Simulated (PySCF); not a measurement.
Gas-phase reaction: 2 GeHF3 + GeO2 + 2 H2O2 → 3 O2 + 3 GeH2F2

Method: PySCF energies (xtb for GFN2) plus ideal-gas RRHO corrections (1 bar). S°(298 K) at PBE0/def2-TZVP differs from the NASA 1993 table for H2O2 (-8 J/mol/K); whether the harmonic model or the table's entry is off was not settled. † marks an energy on the PBE0/def2-TZVP geometry and frequencies; other levels use their own. MP2 freezes the core. 6-31G* has spherical d functions here. Open shells (unrestricted): O2 (multiplicity 3); the rest are closed-shell singlets. GFN2 has no spin-polarisation term. Ge: all electrons, no relativistic terms. No R ln 2 is added for the mirror-image form of H2O2. GeHF3, GeO2, GeH2F2: computed as isolated molecules; such fragments, hydroxides, amides, oligomers or adducts are transient or little studied in the gas. MP2 isn't extrapolated to the basis-set limit; its ΔH°(298 K) is 347.0 kJ in def2-SVP and 491.1 kJ in def2-TZVPP. The harmonic model lacks anharmonicity and excited electronic states, which grow with temperature; levels with a mode under 35 cm⁻¹ are left out. Internal rotation in H2O2 is treated as a harmonic vibration of one conformer, which makes the entropy rough. Warning, point group unlike the PBE0 one: H2O2 (GFN2-xTB).

```csv
level,"ΔE electronic, kJ","ΔH°(298 K), kJ","ΔS°(298 K), J/K","ΔG°(1200 K), kJ"
BLYP/def2-TZVP†,403,360,159,171
GFN2-xTB,1269,1227,147,1051
HF/6-31G*,35,-10,160,-199
MP2/def2-SVP†,389,347,159,157
MP2/def2-TZVPP†,534,491,159,302
PBE/def2-TZVP†,407,365,159,175
PBE0/def2-QZVP†,391,348,159,159
ωB97X-V/def2-TZVP†,362,320,159,130
```
ΔH° is lowest at HF/6-31G* and highest at GFN2-xTB. No reference value is set beside these.
